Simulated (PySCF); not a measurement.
Gas-phase reaction: TiCl4 + 2 Br2 → TiBr4 + 2 Cl2

Computed with PySCF (xtb for GFN2) and rigid-rotor harmonic-oscillator thermochemistry at 1 bar. † marks an energy on the PBE0/def2-TZVP geometry and frequencies; other levels use their own. MP2 freezes the core. 6-31G* has spherical d functions here. All species are closed-shell singlets. B3LYP is the form with VWN-RPA correlation. Br: all electrons, no relativistic terms. MP2 isn't extrapolated to the basis-set limit; its ΔH°(298 K) is 139.5 kJ in def2-SVP and 119.5 kJ in def2-TZVPP. The harmonic model lacks anharmonicity and excited electronic states, which grow with temperature; levels with a mode under 35 cm⁻¹ are left out. Soft modes under 120 cm⁻¹ make the harmonic entropy rough for TiCl4, TiBr4.

ΔH° and ΔS° at 298 K: B3LYP/def2-TZVP† 165 kJ, 2 J/K; BLYP/def2-TZVP† 164 kJ, 2 J/K; GFN2-xTB 122 kJ, 0 J/K; HF/6-31G* 177 kJ, 1 J/K; MP2/def2-SVP† 139 kJ, 2 J/K; MP2/def2-TZVPP† 120 kJ, 2 J/K.

Task: With the heat capacities included, give log10 K (1 bar) at 800, 1000, 1600, 1800, 2000 K from B3LYP/def2-TZVP†, BLYP/def2-TZVP†, GFN2-xTB, HF/6-31G*, MP2/def2-SVP†, MP2/def2-TZVPP†.

Result: 
```
T (K)  B3LYP/def2-TZVP†  BLYP/def2-TZVP†  GFN2-xTB  HF/6-31G*  MP2/def2-SVP†  MP2/def2-TZVPP†
-----  ----------------  ---------------  --------  ---------  -------------  ---------------
800               -10.7            -10.6      -8.0      -11.5           -9.0             -7.7
1000               -8.6             -8.5      -6.4       -9.2           -7.2             -6.2
1600               -5.3             -5.3      -4.0       -5.7           -4.5             -3.8
1800               -4.7             -4.7      -3.6       -5.1           -4.0             -3.4
2000               -4.2             -4.2      -3.2       -4.6           -3.6             -3.0
```
